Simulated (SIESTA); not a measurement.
Band structure of ZrCu5 (P1, 6 atoms in the cell).

```xyz
6
Lattice="0.0000 3.4115 3.4115 3.4115 0.0000 3.4115 3.4115 3.4115 0.0000" Properties=species:S:1:pos:R:3 pbc="T T T"
Zr    -0.0511     0.0286     0.0549
Cu     5.1138     5.0893     5.0876
Cu     4.3506     2.4466     4.2519
Cu     2.5734     2.6489     2.6071
Cu     2.6390     4.2221     4.2340
Cu     4.1378     4.3281     2.5280
```

Method of the run: LDA PW92, numerical atomic orbitals DZP, PseudoDojo LDA standard norm-conserving potentials (rewritten from UPF to PSML) in SIESTA.

Settings: XC.functional = LDA; XC.authors = PW92; potentials = PseudoDojo LDA standard; PAO.BasisSize = DZP; PAO.EnergyShift = 0.01 Ry; MeshCutoff = 300 Ry; kgrid.MonkhorstPack = 4 4 4; OccupationFunction = MP; OccupationMPOrder = 0; ElectronicTemperature = 50 meV; MaxSCFIterations = 150; SCF.Mixer.Method = Pulay; SCF.Mixer.Weight = 0.1; SCF.Mixer.History = 8.

The starting cell comes from a database of computed structures (which also holds hypothetical and non-ambient phases and stackings), without a prior relaxation at this level. Its atoms were displaced at random from the sites of space group no. 216. Spin polarisation is off. Values carry the incompleteness of an atom-centred basis.

Levels in eV from the Fermi level, bands 50 to 55:
| point | 50 | 51 | 52 | 53 | 54 | 55 |
|---|---|---|---|---|---|---|
| Γ | -1.63 | -1.12 | -1.01 | -0.78 | -0.09 | 0.35 |
| X | -2.25 | -2.18 | -1.60 | -0.02 | 0.06 | 0.65 |
| W | -2.06 | -2.01 | -1.80 | -1.45 | 0.62 | 1.30 |
| K | -2.17 | -2.11 | -1.86 | -0.56 | 0.01 | 1.45 |
| L | -2.33 | -1.69 | -0.49 | -0.35 | 0.05 | 1.32 |
| U | -2.21 | -2.11 | -1.82 | -0.53 | -0.07 | 1.45 |

Bands cross the Fermi level along this path, so the cell is metallic at this level.

Higher empty bands are left out: an atom-centred basis made for the valence describes them poorly.
